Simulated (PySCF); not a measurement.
Cl$_{3}$Si, doublet, geometry from GFN2-xTB. Base run: SVWN5/STO-3G (PySCF).

Input for PySCF:
```python
from pyscf import gto, scf, dft

mol = gto.M(
    atom='''
Cl    1.85834472   -0.43964347   -0.16627542
Si    0.00366610   -0.01083797    0.52515717
Cl   -1.31430510   -1.38571251   -0.16365187
Cl   -0.54705876    1.83428137   -0.10255510
''',
    basis='sto-3g',
    spin=1,
    verbose=5,
)

mf = dft.UKS(mol)
mf.xc = 'lda,vwn'
mf.kernel()
mf.analyze()
```

The base run was repeated with changes; each row names its change, and settings that it needs were set with it.

```csv
change,ΔE vs base (eV),<S^2>,SCF cycles,outcome
base,0.00,0.751,7,converged
charge = 2; multiplicity = 2,24.39,0.751,12,converged
reference = restricted open-shell,0.00,0.750,7,converged
charge = 1; multiplicity = 3,9.84,2.000,12,converged
charge = 0; multiplicity = 4; reference = restricted open-shell,-,-,50,not converged
charge = 0; multiplicity = 4,-,-,50,not converged
charge = 1; multiplicity = 1,7.58,0.000,8,converged
charge = 0; multiplicity = 6,-,-,50,not converged
charge = -1; multiplicity = 1,1.13,0.000,7,converged
charge = 2; multiplicity = 2; reference = restricted open-shell,-,-,50,not converged
charge = 0; multiplicity = 6; reference = restricted open-shell,-,-,50,not converged
```

Open shells are given as the SCF converged; they aren't shown to be the lowest states, and a large step between rows can be another state.

All states are at the same geometry, so the differences are vertical. Another spin state of an ion may lie lower. Anions depend strongly on diffuse functions, and one that lies above the neutral species isn't bound at this level. A row whose <S^2> is well above S(S+1) is a mixture of spin states.
